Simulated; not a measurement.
# The 2H-LaCl2 monolayer under a gate, part 2 of 4

Wanted: Fermi level and gate voltage of the 2H-LaCl2 monolayer as it is charged.

Plane-wave DFT, PBE-D3(BJ), built-in PAW.

So far. Step 2 (Relaxing the slab): The lattice constant a goes from 3.954 to 3.993 Å.

### Step 3. Gated layer, added electrons 0

The slab is cut off from its images along the normal. A charged sheet stands for each gate, the layer takes the opposite charge, and a barrier ahead of the sheet keeps electrons from leaking to it. The uncharged case sets the zero; a dense mesh is needed because few carriers fill a small part of the zone.

The cell differs from the one that the last finished run ended in (c 38.814 → 37.441 Å).

Input file input.yaml:

```yaml
crystal:
  lattice:
    - [3.9925740309, 0.0, 0.0]
    - [-1.9962870154, 3.4576705372, 0.0]
    - [0.0, 0.0, 37.440815618]
  atoms:
    - { symbol: Cl, position: [0.3333333333, 0.6666666667, 0.4527144967], spin: 0.02 }
    - { symbol: La, position: [0.0, 0.0, 0.5], spin: 0.33 }
    - { symbol: Cl, position: [0.3333333333, 0.6666666667, 0.5472855033], spin: 0.02 }
  periodic: [true, true, false]
  symmetry: { detect: true }
magnetization:
  spin_polarized: true
kpoints:
  mp_grid: { grid: [42, 42, 1] }
  band_path:
    path: [[0, 0, 0], [0.5, 0, 0], [0.33333333, 0.33333333, 0], [0, 0, 0]]
    npoints: 16
hamiltonian:
  xc: pbe
  dispersion: d3bj
scf:
  occupations: { method: fermi_dirac, width: 0.02585 }
  convergence: { dr2_threshold: 1.0e-10 }
output:
  forces: true
  eigenvalues: true
  dos: { projected: true, e_range: [-3, 3], de: 0.01 }
  write_potential: true
  write_density: true
  volumetric_format: npy
  elf: true
external_charges:
  - { charge: 0, barrier: 10, axis: 3, height: 22.991, sigma: 0.25 }
```

The run is started by

```console
> dft run input.yaml --threads 4 --pin off --max-ram 12288MiB --backend cpu --events-out ev --progress --plain --runs-dir out
```

Numbers of over 12 decimals in the logs are rounded to 6 here.

The log of the run:

```text
La: projections on atomic orbitals take those of the free atom [Kr 4d10] 4f0 5s2 5p6 5d1 6s2, of charge +0.00 (hamiltonian.pseudopotentials.projection_atoms); the dataset's partial waves leave at most 1.9e-5 of an orbital's norm unspanned inside its sphere
[...]
Crystal: 3 atoms, lattice volume = 516.871 Å³
Basis set: ecut = 420 eV, 10205 PW (Γ), exchange–correlation on 54×54×512 points (8 copies of the dense FFT grid, shifted against one another)
Bands: 17, of which v1, the nominal top of the filled ones, is band 13 counted from 1 (12 counted from 0)
Symmetry: 6 space group operations
k-points: 169 of 1764 (time reversal used)
[...]
Starting moments: Σ|m| = 0.37 μB on 3 of 3 sites
[...]
SCF iter   1: F=—  HF=-8414.769233 eV  |F-HF|=—  |Δ(HF+E_count)|=         —  Δρ=5.52e-3 (↑5.52e-3 ↓4.79e-3)  dr2=1.22e0  dr2_m=1.59e-2  M=0.470 μB ∫|m|=0.470 μB  β_m=0.30  ethr=3.10e-3  ⟨swp⟩=10.7  Hψ=45214  notcnv=0
[...]
SCF iter  13: F=-8415.915937 eV  HF=-8415.915937 eV  |F-HF|=8.55e-11  |Δ(HF+E_count)|=  3.06e-10  Δρ=2.05e-8 (↑1.82e-8 ↓2.05e-8)  dr2=4.16e-12  dr2_m=1.27e-12  M=1.000 μB ∫|m|=1.011 μB  ethr=1.00e-12  ⟨swp⟩=11.0  Hψ=52000  notcnv=0
SCF 1 converged in 13 iterations: F = -8415.915937 eV  dr2 = 4.16e-12
[...]
NSCF: frozen V_eff on 49 k-points
SCF converged after 13 iterations
Magnetization: 1.0000 μB (13.0000 up, 12.0000 down)
Absolute magnetization: 1.0102 μB (∫|ρ↑−ρ↓|, with the PAW one-centre terms)
[...]
Per-site moments (μB) at R_I (Å): [(0.021533, 1.198942), (0.334389, 1.198942), (0.021721, 1.198942)]
Free energy (F): -8415.915937 eV
[...]
Internal energy: -8415.915937 eV  (E = F + TS)
E sigma→0 (E₀):  -8415.915937 eV
Entropy (-TS):   -0.000000 eV (-0.000 meV/atom)
Fermi energy:    -3.894031 eV
[...]
--- Forces (eV/Å), atoms and charges each counted from 1 ---
  atom   1  Cl     0.00000000    -0.00000000    -0.00015445
  atom   2  La     0.00000000    -0.00000000    -0.00683695
  atom   3  Cl     0.00000000    -0.00000000    -0.06137056
  external charge   1     0.00000000     0.00000000     0.06836222
  max |Σ_I F_I| component, the external charges' with the atoms': 2.66e-7 eV/Å
--- Band table (eV; the first three rows and the last of 338) ---
  k-point 0 ↑: bands = [... 9 lower, -8.8237, -8.8237, -8.5766, -4.3788, -3.0647, -2.9054, -2.9054, -2.7332]
  k-point 1 ↑: bands = [... 9 lower, -8.8364, -8.8263, -8.5676, -4.3777, -3.0635, -2.9083, -2.9077, -2.7392]
  k-point 2 ↑: bands = [... 9 lower, -8.8695, -8.8341, -8.5456, -4.3755, -3.0593, -2.9167, -2.9138, -2.7522]
  k-point 168 ↓: bands = [... 9 lower, -9.0386, -8.7692, -8.7255, -3.1140, -2.9339, -2.8172, -2.8067, -2.6665]
```

The job ended after 2.5 min (4 threads of Arm Neoverse V1, shared host; peak memory 2.7 GiB).

In the SCF lines HF is the Harris–Foulkes energy and dr2 the Hartree energy of the density residual, in eV; the loop may stop once dr2 is under the threshold and the program's other checks hold. Hψ counts applications of the Hamiltonian.

This step gave:

| Property | Result |
| --- | --- |
| total moment | 1.0000 μB |
| site moments | 0.02153, 0.3344, 0.02172 μB |
| gap along the path | 0.7208 eV |
| gap, the smaller of path and mesh | 0.7205 eV |
| potential beyond the upper barrier and gate, less the barrier, from the Fermi level | 3.843 eV |

Running mean over a fixed 2.8 Å (it still follows the layers) of the planar mean; beyond a gate it holds the 10 eV model barrier. Table of electron's electrostatic potential energy less the Fermi level by z:

```
z (Å)  electron's electrostatic potential energy less the Fermi level (eV)
    4                                                                 3.95
    5                                                                 3.95
    6                                                                 3.95
    7                                                                 3.95
    8                                                                 3.95
    9                                                                 3.95
   10                                                                 3.95
   11                                                                 3.95
   12                                                                 3.95
   13                                                                 3.94
   14                                                                 3.93
   15                                                                 3.38
   16                                                                0.244
   17                                                                -3.47
   18                                                                -7.71
   19                                                                -7.69
   20                                                                -5.77
   21                                                                -1.11
   22                                                                 3.59
   23                                                                 8.81
   24                                                                 12.4
   25                                                                 13.8
   26                                                                 13.8
   27                                                                 13.8
   28                                                                 13.8
   29                                                                 13.8
   30                                                                 13.8
   31                                                                 13.8
   32                                                                 13.8
   33                                                                 13.8
   34                                                                 13.8
```

The density of states has structure finer than the step of the table below, so its rows give means over 0.1 eV, whole bins alone (the curve runs from -3 to 0.83 eV). Peaks (eV: height): total -0.67: 8.46, 0.40: 8.44, 0.44: 8.50; up -0.67: 8.46; down 0.40: 8.44, 0.44: 8.50.

Table of density of states by energy, zero at the Fermi level of the run, which the smearing sets inside the gap; means over each step; values in states/eV a cell:

```
energy (eV)  total     up   down
       -0.8      0      0      0
       -0.7   2.13   2.13      0
       -0.6   4.65   4.65      0
       -0.5   2.01   2.01      0
       -0.4  0.666  0.666      0
       -0.3  0.101  0.101      0
       -0.2      0      0      0
       -0.1      0      0      0
        0.0      0      0      0
        0.1      0      0      0
        0.2      0      0      0
        0.3      0      0      0
        0.4   4.30      0   4.30
        0.5   3.36      0   3.36
        0.6   1.78      0   1.78
        0.7   1.27  0.648  0.625
```

Projected DOS per atom over height of the atomic layer and energy from the Fermi level. Layers: Cl La Cl from below.

Ten even steps from '_' (0.00 states/eV) to '@' (3.44 states/eV), each cell a mean:
```
__**__
__++__
__%%__
______
______
______
______
__==__
__@@__
______
______
______
______
______
______
______
______
______
______
______
______
______
```
Columns: height of the atomic layer (Å) from 16.9 to 20.5; rows upwards: energy from the Fermi level (eV) from -2.98 to 0.82.

Projected DOS per atom, spin up over height of the atomic layer and energy from the Fermi level. Layers: Cl La Cl from below.

Ten even steps from '0' (0.00 states/eV) to '9' (3.44 states/eV), each cell a mean:
```
050
000
000
000
000
000
000
040
090
000
000
000
000
000
000
000
000
000
000
000
000
000
```
Columns: height of the atomic layer (Å) from 16.9 to 20.5; rows upwards: energy from the Fermi level (eV) from -2.98 to 0.82.

Projected DOS per atom, spin down over height of the atomic layer and energy from the Fermi level. Layers: Cl La Cl from below.

Values in states/eV, 22 rows by 3 columns, each cell a mean:
```
0.01 0.39 0.01
0.04 1.82 0.04
0.11 3.03 0.10
0.00 0.00 0.00
0.00 0.00 0.00
0.00 0.00 0.00
0.00 0.00 0.00
0.00 0.00 0.00
0.00 0.00 0.00
0.00 0.00 0.00
0.00 0.00 0.00
0.00 0.00 0.00
0.00 0.00 0.00
0.00 0.00 0.00
0.00 0.00 0.00
0.00 0.00 0.00
0.00 0.00 0.00
0.00 0.00 0.00
0.00 0.00 0.00
0.00 0.00 0.00
0.00 0.00 0.00
0.00 0.00 0.00
```
Columns: height of the atomic layer (Å) from 16.9 to 20.5; rows upwards: energy from the Fermi level (eV) from -2.98 to 0.82.

Deep bands are left out, so band numbers here count from the lowest band kept and differ from the log's. The electronic bands at the labelled points (eV, zero at the Fermi level of the run, which the smearing sets inside the gap; # counts the bands kept):

```
  point  up #7  up #8  up #9  up #10  down #7  down #8  down #9  down #10
      Γ  -0.48   0.83   0.99    0.99     0.66     1.08     1.19      1.19
halfway  -0.64   0.88   0.88    0.99     0.46     1.06     1.11      1.13
      M  -0.62   0.89   0.89    0.90     0.40     1.05     1.09      1.09
halfway  -0.51   0.81   0.92    0.92     0.54     1.06     1.06      1.09
      K  -0.33   0.68   0.93    0.95     0.78     0.96     1.08      1.09
halfway  -0.66   0.86   0.89    0.96     0.45     1.07     1.10      1.10
      Γ  -0.48   0.83   0.99    0.99     0.66     1.08     1.19      1.19
```

Force by atom:

```
atom  x (eV/Å)  y (eV/Å)  z (eV/Å)    size
 Cl1    0.0000    0.0000   -0.0002  0.0002
 La2    0.0000    0.0000   -0.0068  0.0068
 Cl3    0.0000    0.0000   -0.0614  0.0614
```

Spin density in the ca plane at fractional y = 0.667, with atoms of Cl within 0.2 Å of it.

Ten even steps from '0' (-0.002 e/Å³) to '9' (0.074 e/Å³), each cell a mean:
```
00000000000000000000001488410000000000000000
00000000000000000000001599510000000000000000
00000000000000000000001477410000000000000000
00000000000000000000001244210000000000000000
00000000000000000000000111100000000000000000
00000000000000000000000000000000000000000000
00000000000000000011000000000001000000000000
00000000000000000000000000000000000000000000
00000000000000000000000122100000000000000000
00000000000000000000001344310000000000000000
```
Columns run along c (16.0 Å, from fractional 0.26 to 0.69 of the cell), rows up along a (4.0 Å). Atoms in or near the plane, at fractional coordinates: Cl at (0.45, 0.33), Cl at (0.55, 0.33).

Electrostatic potential energy in the ca plane at fractional y = 0.667, with atoms of Cl within 0.2 Å of it. With pseudopotentials it is smooth inside the atoms' cores, unlike the true potential.

Values in eV, 6 rows by 16 columns, each cell a mean:
```
  0   0   0   0   0   0  -1  -3 -11 -12  -4  -1   0   6  10  10
  0   0   0   0   0   0  -1  -3  -9 -11  -4  -1   0   6  10  10
  0   0   0   0   0   0  -5 -15  -6  -6 -13  -8   0   6  10  10
  0   0   0   0   0   0 -20 -44  -8  -5 -39 -29  -1   6  10  10
  0   0   0   0   0   0 -16 -39  -7  -5 -33 -24  -1   6  10  10
  0   0   0   0   0   0  -2  -8  -7  -7  -7  -4   0   6  10  10
```
Columns run along c (16.0 Å, from fractional 0.26 to 0.69 of the cell; values clipped at the 3rd and 97th percentile), rows up along a (4.0 Å). Atoms in or near the plane, at fractional coordinates: Cl at (0.45, 0.33), Cl at (0.55, 0.33).

ELF in the ca plane at fractional y = 0.667, with atoms of Cl within 0.2 Å of it. It is the smooth field of the valence electrons, not physical close to the nuclei.

Values, 6 rows by 16 columns, each cell a mean:
```
0.00 0.00 0.00 0.00 0.00 0.01 0.07 0.09 0.31 0.42 0.08 0.09 0.01 0.00 0.00 0.00
0.00 0.00 0.00 0.00 0.00 0.03 0.20 0.24 0.25 0.33 0.19 0.24 0.05 0.00 0.00 0.00
0.00 0.00 0.00 0.00 0.01 0.20 0.71 0.80 0.28 0.18 0.75 0.77 0.30 0.01 0.00 0.00
0.00 0.00 0.00 0.00 0.02 0.35 0.84 0.65 0.54 0.39 0.69 0.82 0.48 0.03 0.00 0.00
0.00 0.00 0.00 0.00 0.02 0.32 0.83 0.75 0.49 0.34 0.76 0.83 0.44 0.02 0.00 0.00
0.00 0.00 0.00 0.00 0.01 0.14 0.60 0.69 0.22 0.17 0.62 0.67 0.22 0.01 0.00 0.00
```
Columns run along c (16.0 Å, from fractional 0.26 to 0.69 of the cell), rows up along a (4.0 Å). Atoms in or near the plane, at fractional coordinates: Cl at (0.45, 0.33), Cl at (0.55, 0.33).

The gap, the smaller of path and mesh, is 0.720 eV.

### Step 4. Gated layer, added electrons 1×10¹³ per cm²

input.yaml, the sections that differ from step 3:

```yaml
total_charge: -0.013805
kpoints:
  mp_grid: { grid: [42, 42, 1] }
output:
  forces: true
  eigenvalues: true
  write_potential: true
  write_density: true
  volumetric_format: npy
external_charges:
  - { charge: 0, barrier: 10, axis: 3, height: 22.991, sigma: 0.25 }
  - { charge: 0.013805, axis: 3, height: 24.491, sigma: 0.33 }
# crystal, magnetization, hamiltonian, scf: as in step 3
```

The log of the run:

```text
[...]
Crystal: 3 atoms, lattice volume = 516.871 Å³
Basis set: ecut = 420 eV, 10205 PW (Γ), exchange–correlation on 54×54×512 points (8 copies of the dense FFT grid, shifted against one another)
Bands: 17, of which v1, the nominal top of the filled ones, is band 13 counted from 1 (12 counted from 0)
Symmetry: 6 space group operations
k-points: 169 of 1764 (time reversal used)
[...]
Starting moments: Σ|m| = 0.37 μB on 3 of 3 sites
[...]
SCF iter   1: F=—  HF=-8414.819805 eV  |F-HF|=—  |Δ(HF+E_count)|=         —  Δρ=5.51e-3 (↑5.51e-3 ↓4.76e-3)  dr2=1.23e0  dr2_m=1.58e-2  M=0.461 μB ∫|m|=0.461 μB  β_m=0.30  ethr=3.10e-3  ⟨swp⟩=10.7  Hψ=45252  notcnv=0
[...]
SCF iter  13: F=-8415.960711 eV  HF=-8415.960711 eV  |F-HF|=2.15e-10  |Δ(HF+E_count)|=  5.42e-10  Δρ=2.46e-8 (↑2.46e-8 ↓2.18e-8)  dr2=3.71e-12  dr2_m=1.61e-12  M=0.986 μB ∫|m|=0.997 μB  ethr=1.00e-12  ⟨swp⟩=10.6  Hψ=50982  notcnv=0
SCF 1 converged in 13 iterations: F = -8415.960711 eV  dr2 = 3.71e-12
[...]
SCF converged after 13 iterations
Magnetization: 0.9862 μB (13.0000 up, 12.0138 down)
Absolute magnetization: 0.9962 μB (∫|ρ↑−ρ↓|, with the PAW one-centre terms)
[...]
Per-site moments (μB) at R_I (Å): [(0.021009, 1.198942), (0.328943, 1.198942), (0.021468, 1.198942)]
Free energy (F): -8415.960711 eV
[...]
Internal energy: -8415.959149 eV  (E = F + TS)
E sigma→0 (E₀):  -8415.959930 eV
Entropy (-TS):   -0.001562 eV (-0.521 meV/atom)
Fermi energy:    -3.258884 eV
[...]
--- Forces (eV/Å), atoms and charges each counted from 1 ---
  atom   1  Cl     0.00000000    -0.00000000     0.00501032
  atom   2  La     0.00000000    -0.00000000    -0.05459281
  atom   3  Cl     0.00000000    -0.00000000    -0.02104620
  external charge   1     0.00000000     0.00000000     0.07187695
  external charge   2     0.00000000     0.00000000    -0.00124846
  max |Σ_I F_I| component, the external charges' with the atoms': 2.01e-7 eV/Å
--- Band table (eV; the first three rows and the last of 338) ---
  k-point 0 ↑: bands = [... 9 lower, -8.5215, -8.5215, -8.2904, -4.0629, -2.7589, -2.5903, -2.5903, -2.4176]
  k-point 1 ↑: bands = [... 9 lower, -8.5345, -8.5238, -8.2810, -4.0618, -2.7574, -2.5932, -2.5926, -2.4236]
  k-point 2 ↑: bands = [... 9 lower, -8.5680, -8.5304, -8.2582, -4.0594, -2.7527, -2.6015, -2.5988, -2.4366]
  k-point 168 ↓: bands = [... 9 lower, -8.7453, -8.4803, -8.4329, -2.8004, -2.6216, -2.5028, -2.4939, -2.3532]
```

Elapsed: 2.3 min, on 4 threads; peak memory 2.7 GiB; 9.2 min of CPU time.

This step gave:

```
energy at zero smearing                                                             : -8415.9599 eV
total moment                                                                        : 0.9862 μB
site moments                                                                        : 0.02101, 0.3289, 0.02147 μB
potential beyond the upper barrier and gate, less the barrier, from the Fermi level : 2.886 eV
```

Force by atom:

```
atom  x (eV/Å)  y (eV/Å)  z (eV/Å)    size
 Cl1    0.0000    0.0000    0.0050  0.0050
 La2    0.0000    0.0000   -0.0546  0.0546
 Cl3    0.0000    0.0000   -0.0210  0.0210
```

Against the uncharged case this takes +0.96 V.

### Step 5. Gated layer, added electrons -1×10¹³ per cm²

input.yaml: that of step 4 with these lines changed.

```diff
@@ -13,3 +13,3 @@
   spin_polarized: true
-total_charge: -0.013805
+total_charge: 0.013805
 kpoints:
@@ -30,2 +30,2 @@
   - { charge: 0, barrier: 10, axis: 3, height: 22.991, sigma: 0.25 }
-  - { charge: 0.013805, axis: 3, height: 24.491, sigma: 0.33 }
+  - { charge: -0.013805, axis: 3, height: 24.491, sigma: 0.33 }
```

The log of the run:

```text
[...]
Crystal: 3 atoms, lattice volume = 516.871 Å³
Basis set: ecut = 420 eV, 10205 PW (Γ), exchange–correlation on 54×54×512 points (8 copies of the dense FFT grid, shifted against one another)
Bands: 17, of which v1, the nominal top of the filled ones, is band 12 counted from 1 (11 counted from 0)
Symmetry: 6 space group operations
k-points: 169 of 1764 (time reversal used)
[...]
k-point 0 ↑: bands = [... 8 lower, -9.2233, -9.1155, -9.1155, -8.8639, -4.6922, -3.3721, -3.2230, -3.2230, ... 1 higher]
  k-point 1 ↑: bands = [... 8 lower, -9.2217, -9.1277, -9.1178, -8.8553, -4.6911, -3.3710, -3.2259, -3.2253, ... 1 higher]
  k-point 2 ↑: bands = [... 8 lower, -9.2169, -9.1598, -9.1248, -8.8340, -4.6890, -3.3676, -3.2343, -3.2313, ... 1 higher]
  k-point 168 ↓: bands = [... 8 lower, -9.5448, -9.3339, -9.0577, -9.0195, -3.4396, -3.2559, -3.1392, -3.1279, ... 1 higher]
[key lines of the parts left out:]
SCF converged after 14 iterations
Magnetization: 0.9862 μB (12.9862 up, 12.0000 down)
Free energy (F): -8415.854483 eV
Fermi energy:    -4.548574 eV
```

Wall time 2.5 min (4 threads); peak memory 2.7 GiB.

Against the uncharged case this takes -0.98 V.

### Step 6. Gated layer, added electrons 3×10¹³ per cm²

input.yaml: that of step 5 with these lines changed.

```diff
@@ -13,3 +13,3 @@
   spin_polarized: true
-total_charge: 0.013805
+total_charge: -0.041415
 kpoints:
@@ -30,2 +30,2 @@
   - { charge: 0, barrier: 10, axis: 3, height: 22.991, sigma: 0.25 }
-  - { charge: -0.013805, axis: 3, height: 24.491, sigma: 0.33 }
+  - { charge: 0.041415, axis: 3, height: 24.491, sigma: 0.33 }
```

The log of the run:

```text
[...]
Crystal: 3 atoms, lattice volume = 516.871 Å³
Basis set: ecut = 420 eV, 10205 PW (Γ), exchange–correlation on 54×54×512 points (8 copies of the dense FFT grid, shifted against one another)
Bands: 17, of which v1, the nominal top of the filled ones, is band 13 counted from 1 (12 counted from 0)
Symmetry: 6 space group operations
k-points: 169 of 1764 (time reversal used)
[...]
--- Band table (eV; the first three rows and the last of 338) ---
  k-point 0 ↑: bands = [... 9 lower, -7.8976, -7.8976, -7.7181, -3.4342, -2.1511, -1.9634, -1.9634, -1.7890]
  k-point 1 ↑: bands = [... 9 lower, -7.9115, -7.8990, -7.7073, -3.4330, -2.1493, -1.9663, -1.9659, -1.7950]
  k-point 2 ↑: bands = [... 9 lower, -7.9463, -7.9030, -7.6824, -3.4305, -2.1435, -1.9744, -1.9722, -1.8080]
  k-point 168 ↓: bands = [... 9 lower, -8.1571, -7.8945, -7.8446, -2.1818, -2.0004, -1.8772, -1.8714, -1.7296]
[key lines of the parts left out:]
SCF converged after 13 iterations
Magnetization: 0.9586 μB (13.0000 up, 12.0414 down)
Free energy (F): -8416.024546 eV
Fermi energy:    -2.622237 eV
```

The job ended after 2.4 min (4 threads; peak memory 2.7 GiB; 9.5 min of CPU time).

Against the uncharged case this takes +2.23 V.

(Continued in part 3 of 4.)

[Logs are printed without paths, hosts, clocks, repeated set-up lines and the standing remarks that a program may print on its own settings, such as how far it seeks lower states.]

[Hosts, paths, dates, database ids (printed as entryN), source tags and the programs' standing remarks are cut or masked in the printed files.]

[Maps of the electrostatic potential energy from the program leave out the sawtooth potential of an applied field or a dipole correction, so their vacuum need not be flat; planar profiles and work functions include it.]

[The density of states shown here was stored with 400 of the rows of the run's finer table, so its peaks can read low, often by over a quarter, or be missed, and its means over a window can be off by a tenth or more.]
